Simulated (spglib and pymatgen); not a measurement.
Simulated powder pattern, Fe Kα, λ = 1.93735 Å (kinematic, ideal powder, no thermal factors, no anomalous dispersion; the 14 strongest lines at most, above 1 %, up to 2θ = 90°):

```csv
2θ (°),I/Imax (%)
27.29,7.9
31.62,2.6
45.32,56
53.71,100
56.31,20
72.84,2.3
75.05,1.0
83.71,21
```

### Question
To which candidate does the pattern belong?
A. ErCdAu, P-62m (No. 189), a = b = 7.6389 Å, c = 3.9328 Å, α = β = 90.00°, γ = 120.00°
B. ErCu4Pd, F-43m (No. 216), a = b = c = 6.9631 Å, α = β = γ = 90.00°
C. ErCdCu4, F-43m (No. 216), a = b = c = 7.1119 Å, α = β = γ = 90.00°

### Answer
C, ErCdCu4, F-43m (No. 216), a = b = c = 7.1119 Å, α = β = γ = 90.00°

Other candidates: ErCdAu, DFT-relaxed, Materials Project mp-1206166; ErCu4Pd, DFT-relaxed, Materials Project mp-1077518.

Structure: Materials Project mp-12008, relaxed with DFT. Analysis: spglib and pymatgen, 0.01 Å.
